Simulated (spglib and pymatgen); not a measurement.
```yaml
crystal:
  lattice:
    - [0.00000, 5.10886, 5.10886]
    - [5.10886, 0.00000, 5.10886]
    - [5.10886, 5.10886, 0.00000]
  atoms:
    - { symbol: Li, position: [0.50000, 0.50000, 0.00000] }
    - { symbol: Li, position: [0.00000, 0.00000, 0.50000] }
    - { symbol: Li, position: [0.00000, 0.50000, 0.50000] }
    - { symbol: Li, position: [0.50000, 0.00000, 0.00000] }
    - { symbol: Li, position: [0.50000, 0.00000, 0.50000] }
    - { symbol: Li, position: [0.00000, 0.50000, 0.00000] }
    - { symbol: V, position: [0.00000, 0.00000, 0.00000] }
    - { symbol: Cl, position: [0.75727, 0.24273, 0.75727] }
    - { symbol: Cl, position: [0.24273, 0.75727, 0.24273] }
    - { symbol: Cl, position: [0.75727, 0.24273, 0.24273] }
    - { symbol: Cl, position: [0.24273, 0.75727, 0.75727] }
    - { symbol: Cl, position: [0.75727, 0.75727, 0.24273] }
    - { symbol: Cl, position: [0.24273, 0.24273, 0.75727] }
    - { symbol: Cl, position: [0.25000, 0.25000, 0.25000] }
    - { symbol: Cl, position: [0.75000, 0.75000, 0.75000] }
```

**Question.** Give the reciprocal lattice vectors (with 2π) and the volume of the Brillouin zone.

**Answer.** rows in 1/Å:
```
-0.6149   0.6149   0.6149
 0.6149  -0.6149   0.6149
 0.6149   0.6149  -0.6149
```

Zone volume 0.9301 Å⁻³.

**Question.** Reduce the Γ-centred 4×4×4 Monkhorst–Pack mesh by symmetry and time reversal: how many points are left?

**Answer.** 8 of 64.

Coordinates from mp-29250 of the Materials Project (computed, not measured). Analysis: spglib and pymatgen, 0.01 Å.
